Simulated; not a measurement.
## (TiN)2(TiC)1 [001] superlattice, started as rocksalt type: the cell at rest

Wanted: the relaxed cell of (TiN)2(TiC)1 [001] superlattice, started as rocksalt type.

Main program and level: unnamed code; DFT LDA, scalar-relativistic, plane waves, PAW.

The structure was built from a prototype and need not be the compound's stable phase.

### Step 1. Set-up

The structure is tetragonal, space group I4/mmm (No. 139). Conventional cell: a = 3.019 Å, b = 3.019 Å, c = 12.810 Å, α = 90.00°, β = 90.00°, γ = 90.00°. Nearest to C lie 6 Ti at 2.13 to 2.14 Å. Nearest to N lie 6 Ti at 2.13 Å. Nearest to Ti lie 1 C at 2.13 Å and 5 N at 2.13 Å. Nearest to Ti lie 2 N at 2.13 to 2.14 Å and 4 C at 2.13 Å. Farther neighbours and most contacts between anions are not listed.

### Step 2. Probe on a coarse mesh

First a cheap look: the gap decides the mesh and the occupations, the pressure tells how far the cell has to move.

Input file input.yaml:

```yaml
crystal:
  lattice:
    - [2.135, 2.135, 0.0]
    - [-2.135, 2.135, 0.0]
    - [2.135, 0.0, 6.405]
  atoms:
    - { symbol: C, position: [0.166667, 0.833333, 0.666667] }
    - { symbol: "N", position: [0.5, 0.5, 0.0] }
    - { symbol: "N", position: [0.833333, 0.166667, 0.333333] }
    - { symbol: Ti, position: [0.0, 0.0, 0.0] }
    - { symbol: Ti, position: [0.333333, 0.666667, 0.333333] }
    - { symbol: Ti, position: [0.666667, 0.333333, 0.666667] }
kpoints:
  mp_grid: { grid: [6, 6, 6] }
hamiltonian:
  xc: lda
scf:
  occupations: { method: gaussian, width: 0.1 }
output:
  forces: true
  stress: true
  eigenvalues: true
```

Started as:

```
$ dft run input.yaml --threads 4 --pin off --max-ram 14336MiB --backend cpu --events-out ev --progress --plain --runs-dir out
```

Numbers of over 12 decimals in the logs are rounded to 6 here.

Log:

```text
[...]
k-point 0: bands = [... 21 lower, 13.7042, 13.9566, 15.2879, 15.7187, 15.7187, 15.7576, 15.9294, 15.9294, ... 2 higher]
  k-point 1: bands = [... 21 lower, 13.5543, 14.2078, 14.4783, 15.3928, 15.3928, 15.6667, 16.3976, 16.3976, ... 2 higher]
  k-point 2: bands = [... 21 lower, 13.4547, 13.4547, 14.5941, 15.1627, 15.1627, 15.4200, 16.9402, 17.0027, ... 2 higher]
  k-point 29: bands = [... 21 lower, 12.5295, 12.9525, 14.0702, 14.5738, 15.3814, 17.2128, 17.8549, 18.2169, ... 2 higher]
[key lines of the parts left out:]
SCF converged after 7 iterations
Free energy (F): -8351.587466 eV
Fermi energy:    16.066115 eV
P = ⅓ Tr σ = -13.8010 GPa (-138.010 kbar)
```

Wall time 1.8 s (4 threads of Arm Neoverse V1, shared host); peak memory 0.38 GiB; 4.1 s of CPU time.

This step gave:

* pressure: -13.80 GPa
* volume per atom: 9.732 Å³
* gap on the k-mesh: 0 eV

The coarse mesh shows no gap and a pressure of -13.8 GPa.

### Step 3. Rough relaxation

The start is far from rest, so a relaxation with loose tolerances brings it close first.

input.yaml: that of step 2 with these lines changed.

```diff
@@ -22 +22,6 @@
   eigenvalues: true
+relax:
+  adjacent_minimum: "off"
+  f_tol: 0.05
+  max_steps: 80
+  cell: { stress_tol: 0.5 }
```

Log:

```text
[...]
Crystal: 6 atoms, lattice volume = 58.391 Å³
Basis set: ecut = 420 eV, 1097 PW (Γ)
Bands: 31, of which v1, the nominal top of the filled ones, is band 25 counted from 1 (24 counted from 0)
Symmetry: 16 space group operations
[...]
k-points: 30 of 216
[...]
- [2.094478, 2.094478, 0]
    - [-2.094478, 2.094478, 0]
    - [2.094478, 0, 6.336058]
  atoms:
    - { symbol: C, position: [0.166667, 0.833333, 0.666667] }
    - { symbol: N, position: [0.498813, 0.501187, 0.00237428] }
    - { symbol: N, position: [0.834520, 0.165480, 0.330959] }
    - { symbol: Ti, position: [0.00245035, -0.00245035, -0.0049007] }
    - { symbol: Ti, position: [0.330883, 0.669117, 0.338234] }
    - { symbol: Ti, position: [0.666667, 0.333333, 0.666667] }
[key lines of the parts left out:]
SCF converged after 6 iterations
Free energy (F): -8351.729966 eV
Fermi energy:    17.011159 eV
P = ⅓ Tr σ = 0.0109 GPa (0.109 kbar)
```

Wall time 7.3 s (4 threads); peak memory 0.41 GiB.

Relaxation path:

```tsv
step	energy less that of the first step (eV)	largest force component (eV/Å)	pressure (GPa)	volume (Å³)
1	0.0000	0.3449	-13.80	58.39
2	-0.1411	0.1908	-1.82	55.94
3	-0.1482	0.1109	0.41	55.55
4	-0.1500	0.0174	0.03	55.63
5*	-0.1424	0.0173	-0.19	55.63
6	-0.1427	0.0057	0.01	55.59
7*	-0.1425	0.0057	0.01	55.59
```

Relaxation steps marked * repeat the geometry before them on a plane-wave basis chosen anew for their cell, so energy and pressure can jump there.

Forces are held to the 16 operations that the run works with; a distortion that breaks them can't arise in this run.

```tsv
conventional cell, symmetrised	before	after	change
a (Å)	3.019	2.962	-1.9 %
b (Å)	3.019	2.962	-1.9 %
c (Å)	12.810	12.672	-1.1 %
volume (Å³/atom)	9.73	9.27	-4.8 %
```

The atoms that moved most (Å, as changes of fractional coordinates times the final cell):

```tsv
atom	dx	dy	dz	length
Ti5	0.000	0.000	0.031	0.031
Ti4	0.000	0.000	-0.031	0.031
N2	0.000	0.000	0.015	0.015
N3	0.000	0.000	-0.015	0.015
```

Final coordinates:

```
C N Ti
1.0
     2.09448    2.09448    0.00000
    -2.09448    2.09448    0.00000
     2.09448    0.00000    6.33606
C N Ti
1 2 3
Direct
  0.16667 0.83333 0.66667
  0.49881 0.50119 0.00237
  0.83452 0.16548 0.33096
  0.00245 0.99755 0.99510
  0.33088 0.66912 0.33823
  0.66667 0.33333 0.66667
```

Numbers from this step:

```yaml
pressure: 0.01091 GPa
volume_per_atom: 9.265 Å³
```

In this step the volume went from 9.73 to 9.27 Å³/atom.

### Step 4. Relaxation

The cell and atoms are relaxed, since residual forces and stress would shift the frequencies.

Input file input.yaml:

```yaml
crystal:
  lattice:
    - [2.0944775929, 2.0944775929, 0.0]
    - [-2.0944775929, 2.0944775929, 0.0]
    - [2.0944775929, 0.0, 6.3360583838]
  atoms:
    - { symbol: C, position: [0.1666666667, 0.8333333333, 0.6666666667] }
    - { symbol: "N", position: [0.4988128592, 0.5011871408, 0.0023742816] }
    - { symbol: "N", position: [0.8345204741, 0.1654795259, 0.3309590518] }
    - { symbol: Ti, position: [0.0024503484, -0.0024503484, -0.0049006968] }
    - { symbol: Ti, position: [0.3308829849, 0.6691170151, 0.3382340302] }
    - { symbol: Ti, position: [0.6666666667, 0.3333333333, 0.6666666667] }
kpoints:
  mp_grid: { grid: [12, 12, 12] }
hamiltonian:
  xc: lda
scf:
  occupations: { method: gaussian, width: 0.1 }
output:
  forces: true
  stress: true
  eigenvalues: true
relax:
  adjacent_minimum: "off"
  f_tol: 0.005
  max_steps: 80
  cell: { stress_tol: 0.05 }
```

Log:

```text
[...]
Crystal: 6 atoms, lattice volume = 55.591 Å³
Basis set: ecut = 420 eV, 1049 PW (Γ)
Bands: 31, of which v1, the nominal top of the filled ones, is band 25 counted from 1 (24 counted from 0)
[... 1 set-up line left out ...]
[...]
k-points: 163 of 1728
[...]
SCF iter   1: F=—  HF=-8351.734819 eV  |F-HF|=—  |Δ(HF+E_count)|=         —  Δρ=1.24e-2  dr2=1.12e-1  ethr=1.77e-3  ⟨swp⟩=4.2  Hψ=19604  notcnv=0
[...]
SCF iter   7: F=-8351.713583 eV  HF=-8351.713583 eV  |F-HF|=1.21e-8  |Δ(HF+E_count)|=   1.28e-7  Δρ=5.66e-6  dr2=1.68e-8  ethr=2.00e-10  ⟨swp⟩=7.8  Hψ=19435  notcnv=0
SCF 1 converged in 7 iterations: F = -8351.713583 eV  dr2 = 1.68e-8
[...]
relax step   1: F+E_penalty+E_count = -8351.71358288 eV  Δ(F+E_penalty+E_count) = +0.000e0 eV  max|allowed force component| = 1.014e-1 eV/Å  Δτ_max = 0.0000 Å  P = +0.094 GPa  Ω = 55.591 Å³  (7 SCF iters, dr2 threshold 1.00e-7 eV, accepted)
Crystal: 6 atoms, lattice volume = 55.600 Å³
[...]
SCF iter   6: F=-8351.714511 eV  HF=-8351.714512 eV  |F-HF|=4.19e-9  |Δ(HF+E_count)|=   2.11e-8  Δρ=3.48e-6  dr2=6.71e-9  ethr=2.12e-10  ⟨swp⟩=2.3  Hψ=15988  notcnv=0
SCF 2 converged in 6 iterations: F = -8351.714511 eV  dr2 = 6.71e-9
relax step   2: F+E_penalty+E_count = -8351.71451150 eV  Δ(F+E_penalty+E_count) = -9.286e-4 eV  max|allowed force component| = 6.192e-2 eV/Å  Δτ_max = 0.0032 Å  P = +0.003 GPa  Ω = 55.600 Å³  energy of the carried Pulay correction = -3.236e-5 eV  (6 SCF iters, dr2 threshold 6.00e-7 eV, accepted)
Crystal: 6 atoms, lattice volume = 55.558 Å³
[...]
SCF iter   6: F=-8351.715172 eV  HF=-8351.715172 eV  |F-HF|=5.83e-9  |Δ(HF+E_count)|=   3.17e-8  Δρ=4.37e-6  dr2=9.72e-9  ethr=5.05e-10  ⟨swp⟩=2.5  Hψ=16545  notcnv=0
SCF 3 converged in 6 iterations: F = -8351.715172 eV  dr2 = 9.72e-9
relax step   3: F+E_penalty+E_count = -8351.71517197 eV  Δ(F+E_penalty+E_count) = -6.605e-4 eV  max|allowed force component| = 1.832e-2 eV/Å  Δτ_max = 0.0060 Å  P = +0.180 GPa  Ω = 55.558 Å³  energy of the carried Pulay correction = +1.153e-4 eV  (6 SCF iters, dr2 threshold 6.00e-7 eV, accepted)
[...]
relax step   4: F+E_penalty+E_count = -8351.71501516 eV  Δ(F+E_penalty+E_count) = +1.568e-4 eV  max|allowed force component| = 4.133e-3 eV/Å  Δτ_max = 0.0013 Å  P = -0.137 GPa  Ω = 55.615 Å³  energy of the carried Pulay correction = -8.452e-5 eV  (6 SCF iters, dr2 threshold 2.81e-7 eV, accepted)
[...]
relax step   5: F+E_penalty+E_count = -8351.71511106 eV  Δ(F+E_penalty+E_count) = -9.590e-5 eV  max|allowed force component| = 1.859e-4 eV/Å  Δτ_max = 0.0002 Å  P = -0.000 GPa  Ω = 55.591 Å³  energy of the carried Pulay correction = -2.802e-7 eV  (6 SCF iters, dr2 threshold 4.88e-8 eV, accepted)
[...]
SCF iter   7: F=-8351.715119 eV  HF=-8351.715119 eV  |F-HF|=1.82e-12  |Δ(HF+E_count)|=  3.64e-12  Δρ=2.56e-9  dr2=3.85e-15  ethr=1.00e-12  ⟨swp⟩=1.9  Hψ=11018  notcnv=0
SCF 6 converged in 7 iterations: F = -8351.715119 eV  dr2 = 3.85e-15
relax step   6: F+E_penalty+E_count = -8351.71511862 eV  Δ(F+E_penalty+E_count) = -7.558e-6 eV  max|allowed force component| = 1.962e-4 eV/Å  Δτ_max = 0.0000 Å  P = -0.000 GPa  Ω = 55.591 Å³  stress off target by 1.11e-2 GPa  SCF on the basis re-selected at this cell (its energy is not comparable with the rows above)  (7 SCF iters)
basis re-selected at this cell: Δ(F+E_penalty+E_count) = -7.558e-6 eV, ΔP = -0.000 GPa vs the last step (what re-selecting the basis moved, of the pressure what is left beyond the Pulay correction that the steps carried, after the strain that the cell walked since its last selection, with what the two solves' SCF thresholds leave and, on support functions, any second-order correction that the steps lacked; it is no m [...]
SCF converged after 7 iterations
Free energy (F): -8351.715119 eV
[...]
Internal energy: -8351.703462 eV  (E = F + TS)
E sigma→0 (E₀):  -8351.709290 eV
Entropy (-TS):   -0.011657 eV (-1.943 meV/atom)
Fermi energy:    16.962966 eV
[...]
--- Forces (eV/Å), atoms counted from 1 ---
  atom   1  C     -0.00000000    -0.00000000     0.00000000
  atom   2  N      0.00000000    -0.00000000     0.00019616
  atom   3  N      0.00000000    -0.00000000    -0.00019616
  atom   4  Ti     0.00000000     0.00000000    -0.00002062
  atom   5  Ti     0.00000000     0.00000000     0.00002062
  atom   6  Ti     0.00000000     0.00000000     0.00000000
  max |Σ_I F_I| component: 3.25e-19 eV/Å
--- Stress (GPa, compression-positive) ---
        0.005518      -0.000000       0.000000
        0.000000       0.005518       0.000000
        0.000000       0.000000      -0.011075
  P = ⅓ Tr σ = -0.0000 GPa (-0.000 kbar)
--- Band table (eV; the first three rows and the last of 163) ---
  k-point 0: bands = [... 21 lower, 14.5533, 14.6677, 16.1564, 16.6349, 16.6536, 16.6536, 16.7696, 16.7696, ... 2 higher]
  k-point 1: bands = [... 21 lower, 14.5425, 14.7787, 15.8850, 16.4695, 16.4695, 16.6104, 16.9927, 16.9927, ... 2 higher]
  k-point 2: bands = [... 21 lower, 14.5105, 14.9618, 15.3221, 16.2839, 16.2839, 16.5389, 17.2915, 17.2915, ... 2 higher]
  k-point 162: bands = [... 21 lower, 13.4847, 13.4847, 14.8530, 15.7731, 15.7731, 18.6083, 18.6083, 19.5578, ... 2 higher]
--- Relaxed structure (5 steps of the walk, 5 accepted, 1 SCFs on fresh bases) ---
[...]
cell:  # Å, volume = 55.5906 Å³
    - [2.096992, 2.096992, 0.0]
    - [-2.096992, 2.096992, 0.0]
    - [2.096992, 0, 6.320884]
  atoms:
    - { symbol: C, position: [0.166667, 0.833333, 0.666667] }
    - { symbol: N, position: [0.499042, 0.500958, 0.00191667] }
    - { symbol: N, position: [0.834292, 0.165708, 0.331417] }
    - { symbol: Ti, position: [0.00178182, -0.00178182, -0.00356364] }
    - { symbol: Ti, position: [0.331552, 0.668448, 0.336897] }
    - { symbol: Ti, position: [0.666667, 0.333333, 0.666667] }
```

Elapsed: 27 s, on 4 threads; peak memory 0.55 GiB; 1.7 min of CPU time.

The steps of the relaxation:

```tsv
step	energy less that of the first step (eV)	largest force component (eV/Å)	pressure (GPa)	volume (Å³)
1	0.0000	0.1014	0.09	55.59
2	-0.0009	0.0619	0.00	55.60
3	-0.0016	0.0183	0.18	55.56
4	-0.0014	0.0041	-0.14	55.61
5	-0.0015	0.0002	0.00	55.59
6*	-0.0015	0.0002	0.00	55.59
```

Relaxation steps marked * repeat the geometry before them on a plane-wave basis chosen anew for their cell, so energy and pressure can jump there.

Forces are held to the 16 operations that the run works with; a distortion that breaks them can't arise in this run.

```tsv
conventional cell, symmetrised	before	after	change
a (Å)	2.962	2.966	+0.1 %
b (Å)	2.962	2.966	+0.1 %
c (Å)	12.672	12.642	-0.2 %
volume (Å³/atom)	9.27	9.27	+0.0 %
```

Final coordinates:

```xyz
6
Lattice="2.0970 2.0970 0.0000 -2.0970 2.0970 0.0000 2.0970 0.0000 6.3209" Properties=species:S:1:pos:R:3 pbc="T T T"
C     0.0000    2.0970    4.2139
N     0.0000    2.0970    0.0121
N     2.0970    2.0970    2.0948
Ti    0.0000    0.0000   -0.0225
Ti    0.0000    2.0970    2.1295
Ti    2.0970    2.0970    4.2139
```

Numbers from this step:

| Item | Value |
| --- | --- |
| pressure | -1.32e-5 GPa |

In this step the volume went from 9.27 to 9.27 Å³/atom.

### Step 5. Tight relaxation

Phonons need a cell at rest on their own settings, so the relaxation is repeated with tight tolerances on forces and stress on the k mesh and occupations of the first response run.

Input file input.yaml:

```yaml
crystal:
  lattice:
    - [2.0969916269, 2.0969916269, 0.0]
    - [-2.0969916269, 2.0969916269, 0.0]
    - [2.0969916269, 0.0, 6.3208842999]
  atoms:
    - { symbol: C, position: [0.1666666667, 0.8333333333, 0.6666666667] }
    - { symbol: "N", position: [0.4990416673, 0.5009583327, 0.0019166655] }
    - { symbol: "N", position: [0.8342916661, 0.1657083339, 0.3314166679] }
    - { symbol: Ti, position: [0.0017818184, -0.0017818184, -0.0035636368] }
    - { symbol: Ti, position: [0.3315515149, 0.6684484851, 0.3368969701] }
    - { symbol: Ti, position: [0.6666666667, 0.3333333333, 0.6666666667] }
kpoints:
  mp_grid: { grid: [12, 12, 12] }
hamiltonian:
  xc: lda
scf:
  occupations: { method: methfessel_paxton, width: 0.2 }
output:
  forces: true
  stress: true
  eigenvalues: true
relax:
  adjacent_minimum: "off"
  f_tol: 0.001
  max_steps: 60
  cell: { stress_tol: 0.01 }
```

Log:

```text
[...]
Crystal: 6 atoms, lattice volume = 55.591 Å³
Basis set: ecut = 420 eV, 1049 PW (Γ)
Bands: 31, of which v1, the nominal top of the filled ones, is band 25 counted from 1 (24 counted from 0)
[... 1 set-up line left out ...]
[...]
k-points: 163 of 1728
[...]
- [2.096794, 2.096794, 0.0]
    - [-2.096794, 2.096794, 0.0]
    - [2.096794, 0, 6.321638]
  atoms:
    - { symbol: C, position: [0.166667, 0.833333, 0.666667] }
    - { symbol: N, position: [0.499021, 0.500979, 0.00195785] }
    - { symbol: N, position: [0.834312, 0.165688, 0.331375] }
    - { symbol: Ti, position: [0.00181824, -0.00181824, -0.00363648] }
    - { symbol: Ti, position: [0.331515, 0.668485, 0.336970] }
    - { symbol: Ti, position: [0.666667, 0.333333, 0.666667] }
[key lines of the parts left out:]
SCF converged after 4 iterations
Free energy (F): -8351.710561 eV
Fermi energy:    16.964650 eV
P = ⅓ Tr σ = 0.0051 GPa (0.051 kbar)
```

Run time: 20 s. Hardware: 4 threads; peak memory 0.55 GiB.

Little changed from the start: no atom moved by 0.005 Å and no cell edge by 0.1 %.

This step gave:

```
pressure        : 0.005146 GPa
volume per atom : 9.264 Å³
```

The largest force component left is 0.049 meV/Å and the pressure is 0.005 GPa, within the tolerances set. The cell now holds 9.26 Å³/atom.

### Step 6. Outcome

* space group after relaxation (within 0.01 Å): I4/mmm
* lattice constant a: 2.965 Å
* lattice constant b: 2.965 Å
* lattice constant c: 12.643 Å
* volume per atom: 9.26 Å³

What this shows: The largest force component left is 0.049 meV/Å and the pressure is 0.005 GPa, within the tolerances set. The cell now holds 9.26 Å³/atom. The relaxation keeps the symmetry of its start, so it says nothing on stability against lower symmetry. The starting cell was built on a prototype and not taken from a measurement, so the phase need not exist.

[Logs are printed without paths, hosts, clocks, repeated set-up lines and the standing remarks that a program may print on its own settings, such as how far it seeks lower states.]

[Hosts, paths, dates, database ids (printed as entryN), source tags and the programs' standing remarks are cut or masked in the printed files.]
